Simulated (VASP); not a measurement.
# Which magnetic order does Co2Si take?, part 4 of 5

Is Co2Si a ferromagnet or an antiferromagnet at this level? The start is a cell from a database of measured crystal structures.

VASP 6.6.1, plane waves and PAW; the level of theory is named at each step.

Still holding for the runs below: The k-mesh is coarse for a metal.

So far. Step 5 (Magnetic order, start order AFM 2, signs +--++--+): The largest moment at the end is 1.05 μB, and the moments of the cell sum to 0.00 μB. The relaxed cell has a, b, c = 4.862, 3.703, 6.950 Å (conventional setting).

## (6) Magnetic order, start order AFM 3, signs ++----++

Level of this step: r2SCAN, spin-polarised, from moments of both signs; plane waves and PAW (Co, Si) (VASP).

INCAR reads:

```
SYSTEM = Co2Si
PREC = Normal
ENCUT = 350
EDIFF = 1E-06
NELM = 150
ISMEAR = 0
SIGMA = 0.05
LREAL = .FALSE.
ALGO = Normal
METAGGA = R2SCAN
LASPH = .TRUE.
NBANDS = 70
ISPIN = 2
MAGMOM = 2 2 -2 -2 -2 -2 2 2 0 0 0 0
LMAXMIX = 4
LORBIT = 11
LWAVE = .FALSE.
LCHARG = .FALSE.
AMIX = 0.2
BMIX = 1E-04
AMIX_MAG = 0.8
BMIX_MAG = 1E-04
```

POSCAR reads:

```
Co2Si
1.0
    4.8620003295      0.0000000000      0.0000000000
    0.0000000000      3.7030741189      0.0000000000
    0.0000000000      0.0000000000      6.9498314684
Co Si
8 4
Direct
    0.3276016143      0.7500000000      0.9359732836
    0.6723983857      0.2500000000      0.0640267164
    0.1723983857      0.2500000000      0.4359732836
    0.8276016143      0.7500000000      0.5640267164
    0.4654592939      0.7500000000      0.2792407309
    0.5345407061      0.2500000000      0.7207592691
    0.0345407061      0.2500000000      0.7792407309
    0.9654592939      0.7500000000      0.2207592691
    0.7974375790      0.7500000000      0.8966395193
    0.2025624210      0.2500000000      0.1033604807
    0.7025624210      0.2500000000      0.3966395193
    0.2974375790      0.7500000000      0.6033604807
```

KPOINTS reads:

```
Automatic mesh
0
Gamma
4 5 3
0 0 0
```

PAW data sets: Co and Si (PBE family, release 64).

On the command line:

```sh
mpirun -np 1 vasp_std
```

The program printed:

```text
[... set-up lines as in an earlier step ...]
 entering main loop
       N       E                     dE             d eps       ncg     rms          rms(c)
DAV:   1     0.520133129324E+03    0.52013E+03   -0.27673E+04  5040   0.119E+03
DAV:   2    -0.104764214205E+03   -0.62490E+03   -0.57965E+03  5040   0.308E+02
DAV:   3    -0.165581215426E+03   -0.60817E+02   -0.55162E+02  5284   0.118E+02
DAV:   4    -0.167626201140E+03   -0.20450E+01   -0.20257E+01  5834   0.228E+01
[...]
DAV:   8    -0.144201390826E+03    0.18291E+01   -0.40497E+00  6154   0.371E+01    0.120E+01
DAV:   9    -0.144327069412E+03   -0.12568E+00   -0.12159E+00  7188   0.121E+01    0.676E+00
DAV:  10    -0.144306131404E+03    0.20938E-01   -0.44527E-01  7784   0.643E+00    0.187E+00
[... 104 further cycles ...]
DAV: 115    -0.144489963540E+03   -0.31857E-04   -0.80241E-05  7584   0.949E-02    0.274E-02
DAV: 116    -0.144489655408E+03    0.30813E-03   -0.22736E-03  8092   0.499E-01    0.109E-01
DAV: 117    -0.144489808097E+03   -0.15269E-03   -0.39955E-04  7520   0.203E-01    0.591E-02
DAV: 118    -0.144489842866E+03   -0.34769E-04   -0.30099E-05  7742   0.488E-02    0.586E-02
[...]
DAV: 123    -0.144490001830E+03   -0.13245E-05   -0.23117E-06  4146   0.136E-02    0.129E-02
DAV: 124    -0.144489996442E+03    0.53887E-05   -0.14345E-05  3844   0.409E-02    0.185E-02
DAV: 125    -0.144489997167E+03   -0.72566E-06   -0.15297E-06  2750   0.800E-03
   1 F= -.14449000E+03 E0= -.14448335E+03  d E =-.132848E-01  mag=    -0.0000
```

The job ended after 18 min (1 MPI rank of Intel Xeon 6975P-C (Granite Rapids), shared host; peak memory 0.24 GiB).

From OUTCAR (step 6):

```text
  Total       -1.8484493     -1.3509811      0.3575932      0.0000000      0.0000000      0.0000000
  in kB      -23.6682666    -17.2984906      4.5787634      0.0000000      0.0000000      0.0000000
  external PRESSURE =     -12.1293313 kB  Pullay stress =       0.0000000 kB

 POSITION                                       TOTAL-FORCE (eV/Angst)
 -----------------------------------------------------------------------------------
      1.59280      2.77731      6.50486        -0.054097     -0.000000     -0.175714
      3.26920      0.92577      0.44497         0.054097     -0.000000      0.175714
      0.83820      0.92577      3.02994         0.054097     -0.000000     -0.175714
      4.02380      2.77731      3.91989        -0.054097     -0.000000      0.175714
      2.26306      2.77731      1.94068        -0.020398      0.000000      0.289864
      2.59894      0.92577      5.00916         0.020398     -0.000000     -0.289864
      0.16794      0.92577      5.41559         0.020398      0.000000      0.289864
      4.69406      2.77731      1.53424        -0.020398     -0.000000     -0.289864
      3.87714      2.77731      6.23149         0.004222      0.000000     -0.136017
      0.98486      0.92577      0.71834        -0.004222     -0.000000      0.136017
      3.41586      0.92577      2.75658        -0.004222     -0.000000     -0.136017
      1.44614      2.77731      4.19325         0.004222     -0.000000      0.136017
 -----------------------------------------------------------------------------------
    total drift:                               -0.000000      0.000000      0.000000

  FREE ENERGIE OF THE ION-ELECTRON SYSTEM (eV)
  ---------------------------------------------------
  free  energy   TOTEN  =      -144.4899971674 eV

  energy  without entropy=     -144.4767124090  energy(sigma->0) =     -144.48335479

 magnetization (x)
# of ion       s       p       d       tot
------------------------------------------
    1       -0.006  -0.004  -0.548  -0.558
    2       -0.006  -0.004  -0.548  -0.558
    3        0.006   0.004   0.548   0.558
    4        0.006   0.004   0.548   0.558
    5       -0.013  -0.023  -0.754  -0.789
    6       -0.013  -0.023  -0.754  -0.789
    7        0.013   0.023   0.754   0.789
    8        0.013   0.023   0.754   0.789
    9       -0.001   0.000   0.000  -0.000
   10       -0.001   0.000   0.000  -0.000
   11        0.001  -0.000   0.000   0.000
   12        0.001  -0.000   0.000   0.000
--------------------------------------------------
tot          0.000   0.000  -0.000  -0.000

[... 2 parts as in an earlier step ...]

[... 1 further part left out ...]
[key lines of the parts left out:]
E-fermi :  11.8820
```

Spin moment in the PAW sphere by atom:

```tsv
atom	spin moment in the PAW sphere (μB)
Co1	-0.558
Co2	-0.558
Co3	0.558
Co4	0.558
Co5	-0.789
Co6	-0.789
Co7	0.789
Co8	0.789
Si9	0.000
Si10	0.000
Si11	0.000
Si12	0.000
```

The largest moment at the end is 0.79 μB, and the moments of the cell sum to 0.00 μB.

## (7) Magnetic order, start order AFM 4, signs +-+-++--

Changes to INCAR since step 6:

```diff
@@ -13,3 +13,3 @@
 ISPIN = 2
-MAGMOM = 2 2 -2 -2 -2 -2 2 2 0 0 0 0
+MAGMOM = 2 -2 2 -2 2 2 -2 -2 0 0 0 0
 LMAXMIX = 4
```

POSCAR is that of step 6.

KPOINTS is that of step 6.

On the command line:

```sh
mpirun -np 1 vasp_std
```

The program printed:

```text
[... set-up lines as in an earlier step ...]
 entering main loop
       N       E                     dE             d eps       ncg     rms          rms(c)
DAV:   1     0.520945722124E+03    0.52095E+03   -0.27674E+04  5040   0.119E+03
DAV:   2    -0.104870915434E+03   -0.62582E+03   -0.58019E+03  5040   0.308E+02
DAV:   3    -0.166008880476E+03   -0.61138E+02   -0.55357E+02  5306   0.118E+02
DAV:   4    -0.168068914724E+03   -0.20600E+01   -0.20405E+01  5820   0.229E+01
[...]
DAV:   8    -0.145747205773E+03    0.37206E+01   -0.29750E+01  6204   0.525E+01    0.202E+01
DAV:   9    -0.144469377468E+03    0.12778E+01   -0.84043E+00  6372   0.298E+01    0.117E+01
DAV:  10    -0.144850283882E+03   -0.38091E+00   -0.18991E+00  7516   0.198E+01    0.104E+01
[... 122 further cycles ...]
DAV: 133    -0.144487970197E+03    0.18440E-03   -0.19870E-04  8568   0.126E-01    0.165E-01
DAV: 134    -0.144487778369E+03    0.19183E-03   -0.19293E-04  8516   0.124E-01    0.169E-01
DAV: 135    -0.144487703651E+03    0.74718E-04   -0.40126E-05  7666   0.491E-02    0.168E-01
DAV: 136    -0.144487695925E+03    0.77257E-05   -0.57251E-06  5032   0.192E-02    0.169E-01
[...]
DAV: 140    -0.144487480631E+03   -0.37726E-04   -0.46314E-06  2844   0.215E-02    0.176E-01
DAV: 141    -0.144488818787E+03   -0.13382E-02   -0.22430E-02  7924   0.151E+00    0.668E-02
DAV: 142    -0.144489396148E+03   -0.57736E-03   -0.19584E-03  5598   0.223E-01    0.998E-02
 hard stop encountered!  aborting job ...
 -----------------------------------------------------------------------------
|                                                                             |
|           W    W    AA    RRRRR   N    N  II  N    N   GGGG   !!!           |
|           W    W   A  A   R    R  NN   N  II  NN   N  G    G  !!!           |
|           W    W  A    A  R    R  N N  N  II  N N  N  G       !!!           |
|           W WW W  AAAAAA  RRRRR   N  N N  II  N  N N  G  GGG   !            |
|           WW  WW  A    A  R   R   N   NN  II  N   NN  G    G                |
|           W    W  A    A  R    R  N    N  II  N    N   GGGG   !!!           |
|                                                                             |
|     The electronic self-consistency was not achieved in the given           |
|     number of steps (NELM). The forces and other quantities evaluated       |
|     might not be reliable so examine the results carefully. If you find     |
|     spurious results, we suggest increasing NELM, if you were close to      |
|     convergence or switching to a different ALGO or adjusting the           |
|     density mixing parameters otherwise.                                    |
|                                                                             |
 -----------------------------------------------------------------------------

 soft stop encountered!  aborting job ...
   1 F= -.14448940E+03 E0= -.14448285E+03  d E =-.131022E-01  mag=     0.0000
 deleting file STOPCAR
```

Run time: 20 min. Hardware: 1 MPI rank; peak memory 0.24 GiB.

The run was stopped at its time limit, so it gives no result of its own.

## (8) No spin polarisation

This step: r2SCAN, no spin polarisation; plane waves and PAW (Co, Si) (VASP 6.6.1).

A run without spin shows what magnetism as such gains.

Changes to INCAR since step 7:

```diff
@@ -11,6 +11,3 @@
 LASPH = .TRUE.
-NBANDS = 70
-ISPIN = 2
-MAGMOM = 2 -2 2 -2 2 2 -2 -2 0 0 0 0
-LMAXMIX = 4
+NBANDS = 56
 LORBIT = 11
```

POSCAR is that of step 7.

KPOINTS is that of step 7.

On the command line:

```sh
mpirun -np 1 vasp_std
```

The program printed:

```text
[... set-up lines as in an earlier step ...]
 entering main loop
       N       E                     dE             d eps       ncg     rms          rms(c)
DAV:   1     0.519687486554E+03    0.51969E+03   -0.29152E+04  2016   0.148E+03
DAV:   2    -0.108865961718E+03   -0.62855E+03   -0.60531E+03  2016   0.372E+02
DAV:   3    -0.167296430741E+03   -0.58430E+02   -0.53665E+02  2216   0.140E+02
DAV:   4    -0.169895664384E+03   -0.25992E+01   -0.25609E+01  2480   0.288E+01
DAV:   5    -0.169986091531E+03   -0.90427E-01   -0.90372E-01  2576   0.483E+00    0.397E+01
DAV:   6    -0.145106766141E+03    0.24879E+02   -0.10987E+02  2440   0.976E+01    0.166E+01
DAV:   7    -0.147595899281E+03   -0.24891E+01   -0.22654E+01  2816   0.783E+01    0.233E+01
DAV:   8    -0.144485245697E+03    0.31107E+01   -0.59164E+00  2864   0.453E+01    0.105E+01
DAV:   9    -0.144606281740E+03   -0.12104E+00   -0.22002E+00  2904   0.132E+01    0.717E+00
DAV:  10    -0.144383261444E+03    0.22302E+00   -0.83841E-01  2624   0.145E+01    0.139E+00
DAV:  11    -0.144373678883E+03    0.95826E-02   -0.18662E-01  2536   0.511E+00    0.664E-01
DAV:  12    -0.144374975256E+03   -0.12964E-02   -0.18944E-02  2304   0.101E+00    0.623E-01
DAV:  13    -0.144373558983E+03    0.14163E-02   -0.51593E-03  2624   0.107E+00    0.252E-01
DAV:  14    -0.144373624070E+03   -0.65087E-04   -0.13056E-03  2832   0.273E-01    0.822E-02
DAV:  15    -0.144373611820E+03    0.12250E-04   -0.54419E-04  2784   0.192E-01    0.764E-02
DAV:  16    -0.144373604163E+03    0.76563E-05   -0.81732E-05  2248   0.114E-01    0.513E-02
DAV:  17    -0.144373602126E+03    0.20372E-05   -0.42548E-05  3080   0.664E-02    0.272E-02
DAV:  18    -0.144373602956E+03   -0.82965E-06   -0.10783E-05  2904   0.340E-02    0.731E-03
DAV:  19    -0.144373604148E+03   -0.11918E-05   -0.25331E-06  1248   0.129E-02    0.486E-03
DAV:  20    -0.144373604783E+03   -0.63559E-06   -0.51422E-07  1112   0.900E-03
   1 F= -.14437360E+03 E0= -.14436552E+03  d E =-.161660E-01
```

Run time: 86 s. Hardware: 1 MPI rank; peak memory 0.17 GiB.

From OUTCAR (step 8):

```text
   k-points           NKPTS =     18   k-points in BZ     NKDIM =     18   number of bands    NBANDS=     56

   NELECT =      88.0000    total number of electrons

 E-fermi :  11.8290

 k-point     1 :       0.0000    0.0000    0.0000
  band No.  band energies     occupation
    ...
     40      11.2840      2.00000
     41      11.3078      2.00000
     42      11.4992      2.00000
     43      11.5508      2.00000
     44      11.8106      1.39737
     45      11.8927      0.07158
     46      11.9429      0.00127
     47      12.2969      0.00000
     48      12.7144      0.00000
     49      13.5780      0.00000
    ...

  Total       -4.1219965     -4.2777383     -1.3818962      0.0000000      0.0000000      0.0000000
  in kB      -52.7796540    -54.7738327    -17.6943385      0.0000000      0.0000000      0.0000000
  external PRESSURE =     -41.7492750 kB  Pullay stress =       0.0000000 kB

 POSITION                                       TOTAL-FORCE (eV/Angst)
 -----------------------------------------------------------------------------------
      1.59280      2.77731      6.50486        -0.143603      0.000000     -0.214070
      3.26920      0.92577      0.44497         0.143603      0.000000      0.214070
      0.83820      0.92577      3.02994         0.143603     -0.000000     -0.214070
      4.02380      2.77731      3.91989        -0.143603     -0.000000      0.214070
      2.26306      2.77731      1.94068        -0.124256      0.000000      0.368633
      2.59894      0.92577      5.00916         0.124256     -0.000000     -0.368633
      0.16794      0.92577      5.41559         0.124256     -0.000000      0.368633
      4.69406      2.77731      1.53424        -0.124256      0.000000     -0.368633
      3.87714      2.77731      6.23149         0.116799     -0.000000     -0.106198
      0.98486      0.92577      0.71834        -0.116799      0.000000      0.106198
      3.41586      0.92577      2.75658        -0.116799     -0.000000     -0.106198
      1.44614      2.77731      4.19325         0.116799     -0.000000      0.106198
 -----------------------------------------------------------------------------------
    total drift:                               -0.000000      0.000000      0.000000

  FREE ENERGIE OF THE ION-ELECTRON SYSTEM (eV)
  ---------------------------------------------------
  free  energy   TOTEN  =      -144.3736047832 eV

  energy  without entropy=     -144.3574387810  energy(sigma->0) =     -144.36552178

[... 8 parts as in an earlier step ...]

[... 8 further parts left out ...]
```

This run has no spin polarisation, so a moment on Co, if there is one, isn't seen.

This step gave:

```yaml
electronic_cycles: 20
free_energy_toten: -144.3736 eV
energy_at_zero_smearing: -144.3655 eV
fermi_energy: 11.83 eV
```

Force by atom:

```tsv
atom	x (eV/Å)	y (eV/Å)	z (eV/Å)	size
Co1	-0.144	0.000	-0.214	0.258
Co2	0.144	0.000	0.214	0.258
Co3	0.144	0.000	-0.214	0.258
Co4	-0.144	0.000	0.214	0.258
Co5	-0.124	0.000	0.369	0.389
Co6	0.124	0.000	-0.369	0.389
Co7	0.124	0.000	0.369	0.389
Co8	-0.124	0.000	-0.369	0.389
Si9	0.117	0.000	-0.106	0.158
Si10	-0.117	0.000	0.106	0.158
Si11	-0.117	0.000	-0.106	0.158
Si12	0.117	0.000	0.106	0.158
```

Energy at zero smearing: -144.36552 eV.

## (9) Summary

This step: collinear magnetic orders, r2SCAN; plane waves and PAW (VASP 6.6.1).

No new run; the numbers come from the runs before.

Numbers from this step:

| Quantity | Value |
| --- | --- |
| mean moment in the lowest run | 0.8375 μB |

Orders, by row:

```tsv
order	signs	energy above the lowest (meV/magnetic atom)	total moment (μB)	mean moment on carriers (μB)	gap on the mesh (eV)	signs at the end, of the atoms given a moment
fm	++++++++	0	6.011	0.8375	0	++++++++
afm 1	+-+--+-+	65.62	0	0.4145	0	+-+-+-+-
afm 2	+--++--+	39.4	0	0.604	0	+--++--+
afm 3	++----++	57.63	0	0.6735	0	--++--++
nm		72.36	0	0	0	-
```

[end of part 4 of 5]

[Lines on the potential files, build, host, timing and source positions are cut from VASP's logs without a mark.]

[Logs are printed without paths, hosts, clocks, repeated set-up lines and the standing remarks that a program may print on its own settings, such as how far it seeks lower states.]

[Hosts, paths, dates, database ids (printed as entryN), source tags and the programs' standing remarks are cut or masked in the printed files.]

[In band tables of VASP the shares of atoms and orbitals are scaled to a sum of 1 inside the atoms' spheres.]

[Runs that stopped without an error message from VASP are left out.]
